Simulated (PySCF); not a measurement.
PySCF input file for C2H8O2Si, SMILES CCO[SiH2]O, PBE/def2-TZVP. Geometry optimised at r2SCAN-D4/def2-SVP. One conformer was computed; it need not be the lowest.

```python
import numpy as np
from pyscf import gto, scf, dft, lo
from pyscf.data import radii
from pyscf.prop.polarizability import rks as pol

mol = gto.M(
    atom='''
    Si    1.06435936    0.10977668    0.80012562
    O     2.17031465    0.32120061   -0.42442348
    O    -0.40586995   -0.44080902    0.25786801
    C    -1.25914398    0.31442951   -0.59200236
    C    -2.57403067   -0.41573556   -0.75263841
    H     0.92578471    1.46178004    1.40541094
    H     1.50508799   -0.92464611    1.77381478
    H     2.47856654   -0.47926774   -0.86543772
    H    -0.77541792    0.46146736   -1.57739594
    H    -1.42828012    1.32295400   -0.16307851
    H    -3.25355728    0.14568891   -1.41247968
    H    -2.40757182   -1.41319812   -1.18745003
    H    -3.06215268   -0.54694824    0.22514571
    ''',
    basis='def2-TZVP',
    charge=0,
    spin=0,
    max_memory=1600,
    verbose=4,
)
mf = dft.RKS(mol, xc='pbe').density_fit(auxbasis='def2-universal-jkfit')
mf.grids.level = 3
mf.conv_tol = 1e-10
mf.max_cycle = 100
mf.kernel()
mf.analyze()

# [left out here: the lines that compute and print the populations, bond orders and multipoles]
```

Program output:

```
PySCF version 2.14.0

[INPUT] verbose = 4
[INPUT] num. atoms = 13
[INPUT] num. electrons = 50
[INPUT] charge = 0
[INPUT] spin (= nelec alpha-beta = 2S) = 0
[INPUT] symmetry False subgroup None
[INPUT] Mole.unit = angstrom
[INPUT] Symbol           X                Y                Z      unit          X                Y                Z       unit  Magmom
[INPUT]  1 Si     1.064359360000   0.109776680000   0.800125620000 AA    2.011347688517   0.207447860064   1.512018287048 Bohr   0.0
[INPUT]  2 O      2.170314650000   0.321200610000  -0.424423480000 AA    4.101300292631   0.606981183943  -0.802044138035 Bohr   0.0
[INPUT]  3 O     -0.405869950000  -0.440809020000   0.257868010000 AA   -0.766983047691  -0.833008321038   0.487299915187 Bohr   0.0
[INPUT]  4 C     -1.259143980000   0.314429510000  -0.592002360000 AA   -2.379437273595   0.594185659381  -1.118722325496 Bohr   0.0
[INPUT]  5 C     -2.574030670000  -0.415735560000  -0.752638410000 AA   -4.864213002531  -0.785626348643  -1.422280465728 Bohr   0.0
[INPUT]  6 H      0.925784710000   1.461780040000   1.405410940000 AA    1.749479552210   2.762363929956   2.655841769068 Bohr   0.0
[INPUT]  7 H      1.505087990000  -0.924646110000   1.773814780000 AA    2.844204094472  -1.747327910044   3.352024129906 Bohr   0.0
[INPUT]  8 H      2.478566540000  -0.479267740000  -0.865437720000 AA    4.683811942111  -0.905684768939  -1.635440268668 Bohr   0.0
[INPUT]  9 H     -0.775417920000   0.461467360000  -1.577395940000 AA   -1.465327500880   0.872046925826  -2.980846316601 Bohr   0.0
[INPUT] 10 H     -1.428280120000   1.322954000000  -0.163078510000 AA   -2.699058255961   2.500020735398  -0.308173720702 Bohr   0.0
[INPUT] 11 H     -3.253557280000   0.145688910000  -1.412479680000 AA   -6.148332189785   0.275312139286  -2.669199751713 Bohr   0.0
[INPUT] 12 H     -2.407571820000  -1.413198120000  -1.187450030000 AA   -4.549651365021  -2.670557406550  -2.243955343307 Bohr   0.0
[INPUT] 13 H     -3.062152680000  -0.546948240000   0.225145710000 AA   -5.786629916803  -1.033582377913   0.425463730021 Bohr   0.0

nuclear repulsion = 244.903246476992
number of shells = 89
number of NR pGTOs = 311
number of NR cGTOs = 209
basis = def2-TZVP
ecp = {}


******** <class 'pyscf.df.df_jk.DFRKS'> ********
method = DFRKS
initial guess = minao
damping factor = 0
level_shift factor = 0
DIIS = <class 'pyscf.scf.diis.CDIIS'>
diis_start_cycle = 1
diis_space = 8
diis_damp = 0
SCF conv_tol = 1e-10
SCF conv_tol_grad = None
SCF max_cycles = 100
direct_scf = False
XC library pyscf.dft.libxc version 7.1.2
    S. Lehtola, C. Steigemann, M. J. T. Oliveira, and M. A. L. Marques,  SoftwareX 7, 1–5 (2018)
XC functionals = pbe
    J. P. Perdew, K. Burke, and M. Ernzerhof,  Phys. Rev. Lett. 77, 3865 (1996)
    J. P. Perdew, K. Burke, and M. Ernzerhof,  Phys. Rev. Lett. 78, 1396 (1997)
    J. P. Perdew, K. Burke, and M. Ernzerhof,  Phys. Rev. Lett. 77, 3865 (1996)
    J. P. Perdew, K. Burke, and M. Ernzerhof,  Phys. Rev. Lett. 78, 1396 (1997)
radial grids:
    Treutler-Ahlrichs [JCP 102, 346 (1995); DOI:10.1063/1.469408] (M4) radial grids

becke partition: Becke, JCP 88, 2547 (1988); DOI:10.1063/1.454033
pruning grids: <function nwchem_prune>
grids dens level: 3
symmetrized grids: False
atomic radii adjust function: <function treutler_atomic_radii_adjust>
small_rho_cutoff = 0
Set gradient conv threshold to 1e-05
Initial guess from minao.
tot grids = 154048
init E= -520.885061432037
  HOMO = -0.341839654050864  LUMO = -0.0491941137765964  gap/eV = 7.96329
cycle= 1 E= -520.490063247587  delta_E= 0.395  |g|= 1.14  |ddm|= 2.56
  HOMO = -0.0683830605594144  LUMO = 0.0302715731753085  gap/eV = 2.68453
cycle= 2 E= -519.448934113371  delta_E= 1.04  |g|= 2.52  |ddm|= 3.61
  HOMO = -0.25909393999772  LUMO = -0.0177430493564372  gap/eV = 6.56749
cycle= 3 E= -520.715504315275  delta_E= -1.27  |g|= 0.224  |ddm|= 3.16
  HOMO = -0.240581726515004  LUMO = -0.012212969547422  gap/eV = 6.21423
cycle= 4 E= -520.722621534815  delta_E= -0.00712  |g|= 0.15  |ddm|= 0.233
  HOMO = -0.247641390301739  LUMO = -0.0110964236184663  gap/eV = 6.43672
cycle= 5 E= -520.726790389543  delta_E= -0.00417  |g|= 0.0529  |ddm|= 0.109
  HOMO = -0.244227521228727  LUMO = -0.0117829081092372  gap/eV = 6.32514
cycle= 6 E= -520.72725773699  delta_E= -0.000467  |g|= 0.0185  |ddm|= 0.0423
  HOMO = -0.245084809986731  LUMO = -0.0116858838761327  gap/eV = 6.35111
cycle= 7 E= -520.727327759869  delta_E= -7e-05  |g|= 0.00254  |ddm|= 0.0126
  HOMO = -0.245179417841755  LUMO = -0.0117486851124076  gap/eV = 6.35197
cycle= 8 E= -520.727328997018  delta_E= -1.24e-06  |g|= 0.000852  |ddm|= 0.00254
  HOMO = -0.245221627525655  LUMO = -0.0117444494147599  gap/eV = 6.35324
cycle= 9 E= -520.727329150592  delta_E= -1.54e-07  |g|= 0.000242  |ddm|= 0.00074
  HOMO = -0.245210430087776  LUMO = -0.0117478217834602  gap/eV = 6.35284
cycle= 10 E= -520.727329162985  delta_E= -1.24e-08  |g|= 6.93e-05  |ddm|= 0.000202
[...]
pop of  1 O 2pz           1.67761
pop of  1 O 3px           0.00493
pop of  1 O 3py           0.00356
pop of  1 O 3pz           0.00505
pop of  1 O 4px           0.00076
pop of  1 O 4py           0.00043
pop of  1 O 4pz           0.00080
pop of  1 O 3dxy          0.00202
pop of  1 O 3dyz          0.00243
pop of  1 O 3dz^2         0.00152
pop of  1 O 3dxz          0.00266
pop of  1 O 3dx2-y2       0.00331
pop of  1 O 4dxy          0.00016
pop of  1 O 4dyz          0.00016
pop of  1 O 4dz^2         0.00025
pop of  1 O 4dxz          0.00048
pop of  1 O 4dx2-y2       0.00030
pop of  1 O 4f-3          0.00002
pop of  1 O 4f-2          0.00028
pop of  1 O 4f-1          0.00003
pop of  1 O 4f+0          0.00015
pop of  1 O 4f+1          0.00025
pop of  1 O 4f+2          0.00031
pop of  1 O 4f+3          0.00011
pop of  2 O 1s            1.99993
pop of  2 O 2s            1.63043
pop of  2 O 3s            0.00343
pop of  2 O 4s            0.00093
pop of  2 O 5s            0.00012
pop of  2 O 2px           1.54990
pop of  2 O 2py           1.72201
pop of  2 O 2pz           1.66077
pop of  2 O 3px           0.00351
pop of  2 O 3py           0.00495
pop of  2 O 3pz           0.00464
pop of  2 O 4px           0.00131
pop of  2 O 4py           0.00044
pop of  2 O 4pz           0.00028
pop of  2 O 3dxy          0.00281
pop of  2 O 3dyz          0.00206
pop of  2 O 3dz^2         0.00112
pop of  2 O 3dxz          0.00153
pop of  2 O 3dx2-y2       0.00196
pop of  2 O 4dxy          0.00035
pop of  2 O 4dyz          0.00018
pop of  2 O 4dz^2         0.00017
pop of  2 O 4dxz          0.00024
pop of  2 O 4dx2-y2       0.00025
pop of  2 O 4f-3          0.00014
pop of  2 O 4f-2          0.00023
pop of  2 O 4f-1          0.00002
pop of  2 O 4f+0          0.00012
pop of  2 O 4f+1          0.00023
pop of  2 O 4f+2          0.00020
pop of  2 O 4f+3          0.00009
pop of  3 C 1s            1.99986
pop of  3 C 2s            0.99566
pop of  3 C 3s            0.00290
pop of  3 C 4s            0.00069
pop of  3 C 5s            0.00007
pop of  3 C 2px           0.95239
pop of  3 C 2py           1.01024
pop of  3 C 2pz           1.00743
pop of  3 C 3px           0.00295
pop of  3 C 3py           0.00421
pop of  3 C 3pz           0.00364
pop of  3 C 4px           0.00078
pop of  3 C 4py           0.00048
pop of  3 C 4pz           0.00053
pop of  3 C 3dxy          0.00152
pop of  3 C 3dyz          0.00165
pop of  3 C 3dz^2         0.00246
pop of  3 C 3dxz          0.00168
pop of  3 C 3dx2-y2       0.00176
pop of  3 C 4dxy          0.00020
pop of  3 C 4dyz          0.00013
pop of  3 C 4dz^2         0.00007
pop of  3 C 4dxz          0.00022
pop of  3 C 4dx2-y2       0.00028
pop of  3 C 4f-3          0.00041
pop of  3 C 4f-2          0.00030
pop of  3 C 4f-1          0.00005
pop of  3 C 4f+0          0.00034
pop of  3 C 4f+1          0.00050
pop of  3 C 4f+2          0.00023
pop of  3 C 4f+3          0.00008
pop of  4 C 1s            1.99985
pop of  4 C 2s            1.03497
pop of  4 C 3s            0.00244
pop of  4 C 4s            0.00112
pop of  4 C 5s            0.00005
pop of  4 C 2px           1.05006
pop of  4 C 2py           1.10904
pop of  4 C 2pz           1.13308
pop of  4 C 3px           0.00310
pop of  4 C 3py           0.00245
pop of  4 C 3pz           0.00244
pop of  4 C 4px           0.00036
pop of  4 C 4py           0.00029
pop of  4 C 4pz           0.00023
pop of  4 C 3dxy          0.00087
pop of  4 C 3dyz          0.00084
pop of  4 C 3dz^2         0.00074
pop of  4 C 3dxz          0.00073
pop of  4 C 3dx2-y2       0.00055
pop of  4 C 4dxy          0.00014
pop of  4 C 4dyz          0.00011
pop of  4 C 4dz^2         0.00010
pop of  4 C 4dxz          0.00031
pop of  4 C 4dx2-y2       0.00025
pop of  4 C 4f-3          0.00057
pop of  4 C 4f-2          0.00042
pop of  4 C 4f-1          0.00002
pop of  4 C 4f+0          0.00032
pop of  4 C 4f+1          0.00063
pop of  4 C 4f+2          0.00022
pop of  4 C 4f+3          0.00003
pop of  5 H 1s            1.11289
pop of  5 H 2s            0.00371
pop of  5 H 3s            0.00125
pop of  5 H 2px           0.00032
pop of  5 H 2py           0.00374
pop of  5 H 2pz           0.00066
pop of  6 H 1s            1.10843
pop of  6 H 2s            0.00359
pop of  6 H 3s            0.00118
pop of  6 H 2px           0.00063
pop of  6 H 2py           0.00231
pop of  6 H 2pz           0.00171
pop of  7 H 1s            0.63622
pop of  7 H 2s            0.00656
pop of  7 H 3s            0.00609
pop of  7 H 2px           0.00142
pop of  7 H 2py           0.00110
pop of  7 H 2pz           0.00118
pop of  8 H 1s            0.89131
pop of  8 H 2s            0.00448
pop of  8 H 3s            0.00268
pop of  8 H 2px           0.00042
pop of  8 H 2py           0.00011
pop of  8 H 2pz           0.00060
pop of  9 H 1s            0.89574
pop of  9 H 2s            0.00410
pop of  9 H 3s            0.00263
pop of  9 H 2px           0.00020
pop of  9 H 2py           0.00061
pop of  9 H 2pz           0.00029
pop of  10 H 1s           0.87445
pop of  10 H 2s           0.00365
pop of  10 H 3s           0.00230
pop of  10 H 2px          0.00032
pop of  10 H 2py          0.00016
pop of  10 H 2pz          0.00025
pop of  11 H 1s           0.87288
pop of  11 H 2s           0.00424
pop of  11 H 3s           0.00245
pop of  11 H 2px          0.00006
pop of  11 H 2py          0.00051
pop of  11 H 2pz          0.00010
pop of  12 H 1s           0.87251
pop of  12 H 2s           0.00424
pop of  12 H 3s           0.00246
pop of  12 H 2px          0.00015
pop of  12 H 2py          0.00006
pop of  12 H 2pz          0.00046
 [note: PySCF takes these on meta-Lowdin orbitals]
 ** Mulliken atomic charges  **
charge of    0Si =      1.00146
charge of    1O =     -0.72968
charge of    2O =     -0.59433
charge of    3C =      0.00630
charge of    4C =     -0.34634
charge of    5H =     -0.12257
charge of    6H =     -0.11785
charge of    7H =      0.34742
charge of    8H =      0.10040
charge of    9H =      0.09642
charge of   10H =      0.11888
charge of   11H =      0.11976
charge of   12H =      0.12013
Dipole moment(X, Y, Z, Debye): -0.34059, -0.53261, -0.88778
Mulliken charges [ 0.4147 -0.4833 -0.2912 -0.0556 -0.3149 -0.0539 -0.0516  0.3092  0.0978
  0.0917  0.1082  0.1137  0.1151] spin [0. 0. 0. 0. 0. 0. 0. 0. 0. 0. 0. 0. 0.]
lowdin charges [ 0.022  -0.1187  0.0874 -0.3718 -0.3225 -0.042  -0.0458  0.1742  0.1217
  0.121   0.1259  0.1242  0.1245] spin [0. 0. 0. 0. 0. 0. 0. 0. 0. 0. 0. 0. 0.]
meta_lowdin charges [ 1.0015 -0.7297 -0.5943  0.0063 -0.3463 -0.1226 -0.1178  0.3474  0.1004
  0.0964  0.1189  0.1198  0.1201] spin [0. 0. 0. 0. 0. 0. 0. 0. 0. 0. 0. 0. 0.]
IAO charges [ 1.1342 -0.7772 -0.6262 -0.0517 -0.432  -0.1579 -0.1533  0.3648  0.1287
  0.1239  0.1471  0.1495  0.1499] spin [0. 0. 0. 0. 0. 0. 0. 0. 0. 0. 0. 0. 0.]
bond order Si1-O2: Mayer 1.251, Wiberg (Lowdin) 1.714
bond order Si1-O3: Mayer 1.207, Wiberg (Lowdin) 1.585
bond order Si1-C4: Mayer 0.055, Wiberg (Lowdin) 0.205
bond order O3-C4: Mayer 0.974, Wiberg (Lowdin) 1.459
bond order O3-C5: Mayer -0.023, Wiberg (Lowdin) 0.126
bond order C4-C5: Mayer 1.025, Wiberg (Lowdin) 1.342
bond order Si1-H6: Mayer 0.922, Wiberg (Lowdin) 0.927
bond order Si1-H7: Mayer 0.924, Wiberg (Lowdin) 0.933
bond order Si1-H8: Mayer 0.033, Wiberg (Lowdin) 0.112
bond order O2-H8: Mayer 0.882, Wiberg (Lowdin) 1.020
bond order C4-H9: Mayer 0.950, Wiberg (Lowdin) 0.874
bond order C4-H10: Mayer 0.948, Wiberg (Lowdin) 0.871
bond order C5-H11: Mayer 0.955, Wiberg (Lowdin) 0.899
bond order C5-H12: Mayer 0.965, Wiberg (Lowdin) 0.902
bond order C5-H13: Mayer 0.964, Wiberg (Lowdin) 0.902
dipole / D [-0.3406 -0.5326 -0.8878] traceless quadrupole (Buckingham) / D A [[ 1.5343 -6.7814 -0.2024]
 [-6.7814 -2.0661  2.6171]
 [-0.2024  2.6171  0.5318]]
ESP charges [ 0.5058 -0.6346 -0.4202  0.4044 -0.5736 -0.06   -0.086   0.431  -0.0008
 -0.0105  0.1341  0.1548  0.1558]
Isotropic polarizability 59.7411920129
Polarizability anisotropy 11.193257418
```

The run converged.

Cost: around 90 core-seconds (rough).
